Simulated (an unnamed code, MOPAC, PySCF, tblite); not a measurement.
Dissociation curve of PH, triplet.

Levels: GFN2-xTB, 300 K electronic temperature (tblite); FCI = full CI/cc-pVTZ, frozen core (unnamed code); UHF/cc-pVTZ (unnamed code); UMP2 = MP2 on UHF/cc-pVTZ, frozen core (unnamed code); UCCSD = CCSD on UHF/cc-pVTZ, frozen core (unnamed code); UCCSD(T) = CCSD(T) on UHF/cc-pVTZ, frozen core in the unnamed code; CASSCF(6,5)/cc-pVTZ (unnamed code); MRCISD+Q = FIC MRCISD+Q on CASSCF(6,5)/cc-pVTZ, frozen core (unnamed code); NEVPT2 = SC NEVPT2 on CASSCF(6,5)/cc-pVTZ, frozen core run with the unnamed code; NEVPT4(SD) = FIC NEVPT4(SD) on CASSCF(6,5)/cc-pVTZ, frozen core (unnamed code); UCCSDT = CCSDT on UHF/cc-pVTZ, frozen core in the unnamed code; UCCSDT(Q) = unnamed code with CCSDT(Q) on UHF/cc-pVTZ, frozen core; UKS-PBE0 = unrestricted PBE0/cc-pVTZ run with the unnamed code; UKS-B3LYP = unnamed code with unrestricted B3LYP/cc-pVTZ; UKS-PBE = unrestricted PBE/cc-pVTZ (unnamed code); PM3, unrestricted, heats of formation (MOPAC); UKS-B3LYP/6-31G* = unrestricted B3LYP/6-31G*, spherical d run with PySCF; UMP2/3-21G = unrestricted MP2 (frozen core)/3-21G run with PySCF; UKS-B3LYP/3-21G = unrestricted B3LYP/3-21G (PySCF).

Minimum and curvature come from a quartic fit to the scan points round the minimum, the wavenumber from the most abundant isotopes. The energy at the longest distance isn't given for restricted levels, nor where a curve turns over.

```csv
method,R at the minimum / Å,force constant / mdyn Å⁻¹,E(4.65 Å) − E(min) / kJ/mol,harmonic wavenumber / cm⁻¹
GFN2-xTB,1.399,3.03,395.0,2290
FCI,1.429,3.18,293.7,2350
UHF,1.415,3.56,214.3,2490
UMP2,1.420,3.40,274.5,2430
UCCSD,1.426,3.24,291.0,2380
UCCSD(T),1.429,3.19,292.9,2360
"CASSCF(6,5)",1.434,2.84,249.7,2220
MRCISD+Q,1.434,3.37,292.4,2420
NEVPT2,1.442,3.65,278.4,2520
NEVPT4(SD),1.436,3.42,289.2,2440
UCCSDT,1.429,3.18,293.1,2350
UCCSDT(Q),1.429,3.18,293.2,2350
UKS-PBE0,1.431,3.24,307.4,2370
UKS-B3LYP,1.431,3.15,319.7,2340
UKS-PBE,1.443,3.00,311.0,2290
PM3,1.338,1.50,362.7,1620
UKS-B3LYP/6-31G*,1.436,3.19,311.9,2350
UMP2/3-21G,1.455,2.79,196.4,2200
UKS-B3LYP/3-21G,1.463,2.68,283.4,2160
```

The unrestricted determinant behind UHF, UMP2, UCCSD, UCCSD(T), UCCSDT, UCCSDT(Q) is spin-contaminated at 2.03 to 4.65 Å (<S²> up to 3.0, against 2.00 for a pure triplet). The unrestricted determinant behind UKS-PBE0, UKS-B3LYP/6-31G*, UKS-B3LYP/3-21G is spin-contaminated at 2.19 to 4.65 Å (<S²> up to 3.0, against 2.00 for a pure triplet). The unrestricted determinant behind UKS-B3LYP, UKS-PBE is spin-contaminated at 2.43 to 4.65 Å (<S²> up to 3.0, against 2.00 for a pure triplet). The unrestricted determinant behind UMP2/3-21G is spin-contaminated at 1.86 to 4.65 Å (<S²> up to 3.0, against 2.00 for a pure triplet).
